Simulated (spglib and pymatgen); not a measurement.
Simulated powder pattern, Cu Kα1, λ = 1.54056 Å (kinematic, ideal powder, no thermal factors, no anomalous dispersion; the 14 strongest lines at most, above 1 %, up to 2θ = 90°):

| 2θ (°) | I/Imax (%) |
|---|---|
| 28.64 | 19 |
| 31.08 | 19 |
| 34.05 | 66 |
| 34.61 | 100 |
| 36.16 | 82 |
| 36.52 | 18 |
| 39.16 | 21 |
| 40.53 | 26 |
| 42.76 | 82 |
| 51.19 | 15 |
| 54.66 | 19 |
| 57.47 | 15 |
| 57.58 | 23 |
| 64.79 | 17 |

Question: Which structure gives this pattern?
(A) Er2Ru2O7, Fd-3m, origin choice 1 (No. 227), a = b = c = 10.1644 Å, α = β = γ = 90.00°
(B) ZrGeRu, Ima2 (No. 46), a = 7.5057 Å, b = 11.6728 Å, c = 6.7821 Å, α = β = γ = 90.00°
(C) Sc4Ge6Ru7, Im-3m (No. 229), a = b = c = 8.1623 Å, α = β = γ = 90.00°
(D) Er2Ge5Ru3, Ibam (No. 72), a = 9.8330 Å, b = 12.4580 Å, c = 5.7511 Å, α = β = γ = 90.00°

Answer: D, Er2Ge5Ru3, Ibam (No. 72), a = 9.8330 Å, b = 12.4580 Å, c = 5.7511 Å, α = β = γ = 90.00°

Other candidates: Sc4Ge6Ru7, DFT-relaxed, Materials Project mp-1188796; Er2Ru2O7, DFT-relaxed, Materials Project mp-30902; ZrGeRu, DFT-relaxed, Materials Project mp-637736.

Structure: Materials Project mp-1188138, relaxed with DFT. Analysis: spglib and pymatgen, 0.01 Å.
